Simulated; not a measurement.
A run for the program: R-B3LYP/def2-TZVPP on CH6O2Si (SMILES CO[SiH2]O), a point of a torsion scan.

Input for the program:
```yaml
crystal:
  periodic: [false, false, false]
  atoms:
    - {symbol: C, position_ang: [1.34418033, -0.33998169, 0.05191401]}
    - {symbol: O, position_ang: [0.96514221, 0.98968582, 0.25026564]}
    - {symbol: Si, position_ang: [1.11501174, 2.28296361, -0.69868709]}
    - {symbol: O, position_ang: [2.57006749, 2.20562834, -1.43274990]}
    - {symbol: H, position_ang: [1.81853005, -0.48800532, -0.91864672]}
    - {symbol: H, position_ang: [2.04499880, -0.62784264, 0.83858929]}
    - {symbol: H, position_ang: [0.45676321, -0.97550802, 0.11490740]}
    - {symbol: H, position_ang: [0.08861769, 2.32422097, -1.74426231]}
    - {symbol: H, position_ang: [1.02583549, 3.36311906, 0.26855879]}
    - {symbol: H, position_ang: [2.86200284, 2.88963531, -2.02649626]}
basis:
  gaussian:
    orbitals: def2-TZVPP
hamiltonian:
  xc: {name: B3LYP}
scf: {lower_state_search: off}
```

The head of its log:

```
WARN dft: RAYON_NUM_THREADS=1 ignored (pool sized by the plan → 1); use --threads N
Functional definition: B3LYP
these checks for a lower state are left out or cut short: stability, starts, cluster_reference, orbital_swaps, neighbouring_geometries, increment
integrals: 0.12 GiB planned
1127 factors; their error is unknown
mean field: 1.11 GiB planned
mean field evaluation 1: about -13101.8856 eV, gradient 7.7e1 eV
mean field evaluation 2: about -13082.3235 eV, gradient 1.3e2 eV
```

Question: What total energy does the run end on?

Answer: -481.8531 hartree.
